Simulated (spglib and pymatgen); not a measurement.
## AlPO4: a form to analyse

```cif
data_Al18O72P18
_chemical_formula_sum 'Al18 P18 O72'
_space_group_name_H-M_alt 'R-3 :H'
_space_group_IT_number 148
_space_group_name_Hall '-R 3'
_cell_length_a 20.85173
_cell_length_b 20.85173
_cell_length_c 5.00449
_cell_angle_alpha 90.000
_cell_angle_beta 90.000
_cell_angle_gamma 120.000
loop_
_atom_site_label
_atom_site_type_symbol
_atom_site_symmetry_multiplicity
_atom_site_Wyckoff_symbol
_atom_site_fract_x
_atom_site_fract_y
_atom_site_fract_z
_atom_site_occupancy
Al1 Al 18 f 0.46808 0.08546 0.02826 1
P1 P 18 f 0.05061 0.24561 0.20926 1
O1 O 18 f 0.11079 0.22479 0.19584 1
O2 O 18 f 0.24161 0.22101 0.07048 1
O3 O 18 f 0.58437 0.00951 0.01498 1
O4 O 18 f 0.20356 0.01151 0.39315 1
```

Compute the powder pattern for Co Kα radiation (λ = 1.79026 Å).

Simulated powder pattern, Co Kα, λ = 1.79026 Å (kinematic, ideal powder, no thermal factors, no anomalous dispersion; the 30 strongest lines at most, above 1 %, up to 2θ = 90°):

```csv
2θ (°),d (Å),I/Imax (%),hkl
9.85,10.426,100,(1 1 -2 0)
17.10,6.019,7.6,(3 0 -3 0)
19.77,5.213,8.0,(2 2 -4 0)
21.39,4.823,2.0,(1 0 -1 1)
23.60,4.377,31,(0 2 -2 1)
25.63,4.036,25,(2 1 -3 1)+(3 -1 -2 1)
26.26,3.941,49,(1 4 -5 0)+(4 1 -5 0)
29.29,3.540,3.2,(1 3 -4 1)+(4 -3 -1 1)
29.85,3.475,3.1,(3 3 -6 0)
32.58,3.191,9.1,(5 -2 -3 1)+(3 2 -5 1)
34.60,3.010,5.1,(6 0 -6 0)
37.02,2.820,15,(6 -4 -2 1)+(2 4 -6 1)
41.05,2.553,6.4,(4 3 -7 1)+(7 -3 -4 1)
42.34,2.479,2.7,(0 1 -1 2)
43.58,2.411,1.8,(2 0 -2 2)
44.79,2.349,2.6,(3 -2 -1 2)+(1 2 -3 2)
45.96,2.293,2.9,(3 5 -8 1)+(7 0 -7 1)
47.14,2.238,2.0,(4 -1 -3 2)+(3 1 -4 2)
54.74,1.947,3.2,(9 -1 -8 1)
57.11,1.873,1.8,(7 4 -11 0)+(4 7 -11 0)
60.74,1.771,4.3,(10 -9 -1 1)+(11 -5 -6 1)
71.28,1.536,3.0,(5 -4 -1 3)+(5 -1 -4 3)
73.60,1.494,2.9,(12 -1 -11 1)+(4 9 -13 1)
73.88,1.489,3.2,(7 7 -14 0)+(11 2 -13 0)
76.56,1.445,1.6,(2 5 -7 3)+(7 -5 -2 3)
78.83,1.410,2.2,(12 -8 -4 2)+(4 8 -12 2)
83.11,1.349,1.8,(13 -7 -6 2)+(6 7 -13 2)
83.94,1.338,1.6,(13 0 -13 1)+(8 7 -15 1)
89.35,1.273,2.3,(10 -8 -2 3)+(10 -2 -8 3)
89.89,1.267,1.6,(5 9 -14 2)+(14 -9 -5 2)
```

Structure: Materials Project mp-557604, relaxed with DFT. (spglib and pymatgen; tolerance 0.01 Å.)
